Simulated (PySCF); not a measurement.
C2H6Ge, SMILES [CH3][Ge][CH3] (connectivity only; charge and spin as stated), neutral, multiplicity 1. Atoms are numbered in the order given.

```xyz
9

Ge     0.0000     0.0000     0.5217
C     -1.4876    -0.0107    -0.8357
H     -1.5733     1.0395    -1.2018
H     -1.2623    -0.6390    -1.7232
H     -2.4684    -0.2971    -0.4083
C      1.4876     0.0107    -0.8357
H      1.5733    -1.0395    -1.2018
H      1.2623     0.6390    -1.7232
H      2.4684     0.2971    -0.4083
```

Coordinates come from a PBE-D3(BJ)/def2-SVP optimisation.

Method: TDDFT-M06-2X/def2-SVPD run with PySCF.

Vertical excitations. The molecule is in vacuum. State labels are in the subgroup C2.

Computed UV-visible absorptions:
```json
[
 {"state": "S1", "symmetry": "B", "energy (eV)": "2.51", "λ (nm)": "495", "f": "0.019", "main pairs": "HOMO→LUMO 100 %"},
 {"state": "S2", "symmetry": "A", "energy (eV)": "4.32", "λ (nm)": "287", "f": "0.000", "main pairs": "HOMO−1→LUMO 99 %"},
 {"state": "S3", "symmetry": "A", "energy (eV)": "5.86", "λ (nm)": "211", "f": "0.000", "main pairs": "HOMO→LUMO+1 97 %"},
 {"state": "S4", "symmetry": "B", "energy (eV)": "6.02", "λ (nm)": "206", "f": "0.265", "main pairs": "HOMO→LUMO+2 97 %"},
 {"state": "S5", "symmetry": "A", "energy (eV)": "6.58", "λ (nm)": "188", "f": "0.346", "main pairs": "HOMO→LUMO+3 92 %"},
 {"state": "S6", "symmetry": "A", "energy (eV)": "7.31", "λ (nm)": "170", "f": "0.024", "main pairs": "HOMO→LUMO+4 84 %"},
 {"state": "S7", "symmetry": "B", "energy (eV)": "7.50", "λ (nm)": "165", "f": "0.013", "main pairs": "HOMO−1→LUMO+1 78 %, HOMO→LUMO+5 16 %"},
 {"state": "S8", "symmetry": "A", "energy (eV)": "7.76", "λ (nm)": "160", "f": "0.052", "main pairs": "HOMO−1→LUMO+2 71 %, HOMO→LUMO+7 13 %"},
 {"state": "S9", "symmetry": "B", "energy (eV)": "7.79", "λ (nm)": "159", "f": "0.006", "main pairs": "HOMO→LUMO+5 53 %, HOMO→LUMO+6 34 %"},
 {"state": "S10", "symmetry": "A", "energy (eV)": "7.87", "λ (nm)": "157", "f": "0.013", "main pairs": "HOMO−3→LUMO 68 %, HOMO→LUMO+8 14 %"},
 {"state": "T1", "symmetry": "B", "energy (eV)": "1.32", "λ (nm)": "939", "f": "0", "main pairs": "HOMO→LUMO 97 %"},
 {"state": "T2", "symmetry": "A", "energy (eV)": "3.94", "λ (nm)": "314", "f": "0", "main pairs": "HOMO−1→LUMO 98 %"},
 {"state": "T3", "symmetry": "B", "energy (eV)": "5.03", "λ (nm)": "247", "f": "0", "main pairs": "HOMO→LUMO+2 78 %"},
 {"state": "T4", "symmetry": "A", "energy (eV)": "5.72", "λ (nm)": "217", "f": "0", "main pairs": "HOMO→LUMO+1 92 %"}
]
```
Triplets are in the Tamm–Dancoff approximation, which puts them higher than full response would, so one can lie above its singlet here.
